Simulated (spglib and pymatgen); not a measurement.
## Dy$_{4}$Ga$_{16}$Co$_{3}$ in P4/mmm

Space group P4/mmm (No. 123); a = b = 5.964 Å, c = 10.981 Å, α = β = γ = 90.00°

```csv
atom,site,symmetry,x,y,z
Dy,4i,2mm.,0.0000,0.5000,0.1953
Ga,8r,..m,0.2493,0.2493,0.3851
Ga,4j,m.2m,0.2812,0.2812,0.0000
Ga,2h,4mm,0.5000,0.5000,0.1948
Ga,2g,4mm,0.0000,0.0000,0.2190
Co,2e,mmm.,0.0000,0.5000,0.5000
Co,1a,4/mmm,0.0000,0.0000,0.0000
```

Task: Generate every atomic position in the conventional cell.

Result: 23 atoms, in fractional coordinates:

```json
[
 {"atom": "Dy", "x": "0.0000", "y": "0.5000", "z": "0.1953"},
 {"atom": "Dy", "x": "0.0000", "y": "0.5000", "z": "0.8047"},
 {"atom": "Dy", "x": "0.5000", "y": "0.0000", "z": "0.1953"},
 {"atom": "Dy", "x": "0.5000", "y": "0.0000", "z": "0.8047"},
 {"atom": "Ga", "x": "0.2493", "y": "0.2493", "z": "0.3851"},
 {"atom": "Ga", "x": "0.2493", "y": "0.2493", "z": "0.6149"},
 {"atom": "Ga", "x": "0.2493", "y": "0.7507", "z": "0.3851"},
 {"atom": "Ga", "x": "0.2493", "y": "0.7507", "z": "0.6149"},
 {"atom": "Ga", "x": "0.7507", "y": "0.2493", "z": "0.3851"},
 {"atom": "Ga", "x": "0.7507", "y": "0.2493", "z": "0.6149"},
 {"atom": "Ga", "x": "0.7507", "y": "0.7507", "z": "0.3851"},
 {"atom": "Ga", "x": "0.7507", "y": "0.7507", "z": "0.6149"},
 {"atom": "Ga", "x": "0.2812", "y": "0.2812", "z": "0.0000"},
 {"atom": "Ga", "x": "0.2812", "y": "0.7188", "z": "0.0000"},
 {"atom": "Ga", "x": "0.7188", "y": "0.2812", "z": "0.0000"},
 {"atom": "Ga", "x": "0.7188", "y": "0.7188", "z": "0.0000"},
 {"atom": "Ga", "x": "0.5000", "y": "0.5000", "z": "0.1948"},
 {"atom": "Ga", "x": "0.5000", "y": "0.5000", "z": "0.8052"},
 {"atom": "Ga", "x": "0.0000", "y": "0.0000", "z": "0.2190"},
 {"atom": "Ga", "x": "0.0000", "y": "0.0000", "z": "0.7810"},
 {"atom": "Co", "x": "0.0000", "y": "0.5000", "z": "0.5000"},
 {"atom": "Co", "x": "0.5000", "y": "0.0000", "z": "0.5000"},
 {"atom": "Co", "x": "0.0000", "y": "0.0000", "z": "0.0000"}
]
```

Coordinates from mp-1191222 of the Materials Project (computed, not measured). Worked out with spglib and pymatgen to 0.01 Å.
